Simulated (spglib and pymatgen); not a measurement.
Space group C2/c (No. 15); a = 16.3203 Å, b = 6.6841 Å, c = 11.0536 Å, α = 90.00°, β = 119.46°, γ = 90.00°

```json
[
 {"atom": "Zr", "site": "8f", "symmetry": "1", "x": "0.1490", "y": "0.3723", "z": "0.4474"},
 {"atom": "Zr", "site": "8f", "symmetry": "1", "x": "0.3440", "y": "0.3772", "z": "0.0436"},
 {"atom": "Zr", "site": "8f", "symmetry": "1", "x": "0.0526", "y": "0.6158", "z": "0.1485"},
 {"atom": "Zr", "site": "8f", "symmetry": "1", "x": "0.0521", "y": "0.1344", "z": "0.1447"},
 {"atom": "Zr", "site": "8f", "symmetry": "1", "x": "0.2523", "y": "0.3755", "z": "0.2503"},
 {"atom": "C", "site": "8f", "symmetry": "1", "x": "0.1985", "y": "0.1223", "z": "0.3500"},
 {"atom": "C", "site": "8f", "symmetry": "1", "x": "0.2989", "y": "0.1264", "z": "0.1477"},
 {"atom": "C", "site": "8f", "symmetry": "1", "x": "0.0993", "y": "0.1239", "z": "0.5502"},
 {"atom": "C", "site": "4e", "symmetry": "2", "x": "0.0000", "y": "0.3768", "z": "0.2500"},
 {"atom": "C", "site": "8f", "symmetry": "1", "x": "0.0980", "y": "0.3736", "z": "0.0512"}
]
```

### Question
How many optical modes are there at Γ, of which symmetry, and which show in IR and Raman spectra?

### Answer
Point group 2/m, 38 atoms in the primitive cell, 114 modes. Γ = 28Ag + 29Bg + 28Au + 29Bu. Acoustic: Au + 2Bu. IR active: 27Au + 27Bu. Raman active: 28Ag + 29Bg. Silent: none. (Labels as in phonopy's character tables, standard setting.)

Structure: Materials Project mp-684623, relaxed with DFT. (spglib and pymatgen; tolerance 0.01 Å.)
